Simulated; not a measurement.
```yaml
crystal:
  lattice:
    - [5.10050, 0.00000, 0.00000]
    - [-2.55025, 4.41717, 0.00000]
    - [0.00000, 0.00000, 6.35736]
  atoms:
    - { symbol: Si, position: [0.33333, 0.66667, 0.25000] }
    - { symbol: Si, position: [0.66667, 0.33333, 0.75000] }
    - { symbol: Y, position: [0.00000, 0.00000, 0.00000] }
    - { symbol: Y, position: [0.00000, 0.00000, 0.50000] }
    - { symbol: Y, position: [0.33333, 0.66667, 0.75000] }
    - { symbol: Y, position: [0.66667, 0.33333, 0.25000] }
```

Q: Give the reciprocal lattice vectors (with 2π) and the volume of the Brillouin zone.

A: rows in 1/Å:
```
1.2319  0.7112  0.0000
0.0000  1.4224  0.0000
0.0000  0.0000  0.9883
```

Zone volume 1.732 Å⁻³.

Q: How many irreducible k-points remain of a Γ-centred 8×8×5 mesh, with time reversal?

A: 30 of 320.

Cell and atoms are relaxed ones (PBE, not spin-polarised, no dispersion term). These elements were put into this structure type; it need not be a real phase. Worked out with spglib and pymatgen to 0.01 Å.
